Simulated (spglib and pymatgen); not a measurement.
Space group Imma (No. 74); a = 5.8863 Å, b = 6.1427 Å, c = 8.6895 Å, α = β = γ = 90.00°

```tsv
atom	site	symmetry	x	y	z
Zn	4e	mm2	0.0000	0.2500	0.1489
Zn	4d	.2/m.	0.2500	0.2500	0.7500
Pt	4b	2/m..	0.0000	0.0000	0.5000
O	8h	m..	0.0000	0.0183	0.7331
O	8i	.m.	0.2721	0.2500	0.0011
```

Problem. With the formal charges Zn +2, Pt +4, O -2, give the electrostatic site potentials and the Ewald energy per formula unit.

Solution. Ewald energy -230.19 eV per Zn2PtO4 (-22210 kJ/mol). Potentials: Zn (4e) -25.50 V, Zn (4d) -25.01 V, Pt (4b) -40.41 V, O (8h) 23.93 V, O (8i) 25.50 V (zero of potential: the cell average). This is the point-charge term alone, without repulsion, polarisation or covalency.

Coordinates from mp-35647 of the Materials Project (computed, not measured). Analysis: spglib and pymatgen, 0.01 Å.
